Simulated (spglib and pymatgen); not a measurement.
**NdAlNi$_{4}$ structure problem**

The cell below is in an arbitrary setting: basis, origin, orientation and order of atoms are not standard.

```
NdAlNi4
1.0
   -2.53670     4.23044     4.00106
    5.07340     0.00000     4.00106
    5.07340     0.00000     0.00000
Al Nd Ni
1 1 4
Direct
  0.86670   0.69836   0.59538
  0.86670   0.19836   0.59538
  0.52888   0.53618   0.58865
  0.36670   0.19836   0.59538
  0.36670   0.19836   0.09538
  0.20452   0.86054   0.60211
```

Question: Determine the space group and list the independent atoms.

Answer: Orthorhombic, point group mmm, Pearson symbol oS12; the primitive cell holds 6 atoms. Sites, in one of the equivalent choices of origin:

Space group Cmmm (No. 65); a = 5.073 Å, b = 8.461 Å, c = 4.001 Å, α = 90.00°, β = 90.00°, γ = 90.00°

```csv
atom,site,symmetry,x,y,z
Nd,2b,mmm,0.0000,0.5000,0.0000
Al,2d,mmm,0.5000,0.5000,0.5000
Ni,4i,m2m,0.0000,0.1689,0.0000
Ni,4f,..2/m,0.2500,0.2500,0.5000
```

Coordinates from mp-1220177 of the Materials Project (computed, not measured). Worked out with spglib and pymatgen to 0.01 Å.
